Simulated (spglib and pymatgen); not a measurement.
Simulated powder pattern, Cu Kα, λ = 1.54184 Å (kinematic, ideal powder, no thermal factors, no anomalous dispersion; the 14 strongest lines at most, above 1 %, up to 2θ = 90°):

```json
[
 {"2θ (°)": "17.05", "I/Imax (%)": "14"},
 {"2θ (°)": "18.96", "I/Imax (%)": "30"},
 {"2θ (°)": "25.60", "I/Imax (%)": "100"},
 {"2θ (°)": "33.14", "I/Imax (%)": "66"},
 {"2θ (°)": "37.50", "I/Imax (%)": "14"},
 {"2θ (°)": "39.65", "I/Imax (%)": "42"},
 {"2θ (°)": "42.34", "I/Imax (%)": "27"},
 {"2θ (°)": "52.61", "I/Imax (%)": "19"},
 {"2θ (°)": "54.80", "I/Imax (%)": "26"},
 {"2θ (°)": "59.21", "I/Imax (%)": "12"},
 {"2θ (°)": "63.60", "I/Imax (%)": "21"},
 {"2θ (°)": "63.78", "I/Imax (%)": "12"},
 {"2θ (°)": "75.46", "I/Imax (%)": "10"},
 {"2θ (°)": "83.15", "I/Imax (%)": "10"}
]
```

Which structure gives this pattern?
(A) Rb2H6Pt, Fm-3m (No. 225), a = b = c = 8.5216 Å, α = β = γ = 90.00°
(B) Rb2PtC2, P-3m1 (No. 164), a = b = 5.4059 Å, c = 5.2008 Å, α = β = 90.00°, γ = 120.00°
(C) Rb2PtCl6, Fm-3m (No. 225), a = b = c = 9.9746 Å, α = β = γ = 90.00°
(D) Rb2Te2Pt, Immm (No. 71), a = 4.0215 Å, b = 8.2043 Å, c = 10.7522 Å, α = β = γ = 90.00°

B, Rb2PtC2, P-3m1 (No. 164), a = b = 5.4059 Å, c = 5.2008 Å, α = β = 90.00°, γ = 120.00°

Other candidates: Rb2PtCl6, DFT-relaxed, Materials Project mp-23350; Rb2Te2Pt, DFT-relaxed, Materials Project mp-1070498; Rb2H6Pt, DFT-relaxed, Materials Project mp-643101.

Structure: Materials Project mp-10919, relaxed with DFT. Worked out with spglib and pymatgen to 0.01 Å.
